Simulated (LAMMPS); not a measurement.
Simulation of a free truncated octahedron of Al, 1289 atoms, heated at 7e+11 K/s.

Method: classical MD, pair style eam, file Al_jnp.eam, run in LAMMPS.

```csv
T (K),"share of atoms, solid-like share","share of atoms, share moved over 2 Å"
279.9,1.00,0.000
307.9,1.000,0.000
335.9,1.000,0.000
363.9,1.000,0.000
391.9,1.000,0.000
419.9,0.999,0.000
447.8,0.999,0.000
475.8,0.998,0.000
503.8,0.998,0.000
531.8,0.997,0.000
559.8,0.994,0.000
587.8,0.990,0.000
615.8,0.987,0.001
643.8,0.986,0.002
671.8,0.980,0.002
699.8,0.974,0.005
727.7,0.962,0.024
755.7,0.941,0.052
783.7,0.887,0.115
811.7,0.833,0.169
839.7,0.643,0.420
867.7,0.292,0.700
895.7,0.015,0.949
923.7,0.009,0.969
951.7,0.012,0.970
```

The data show:
- melting temperature on heating: about 850 K (steps of 28 K)
- first temperature step at which 5 % of the atoms have moved over 2 Å: 755.7 K
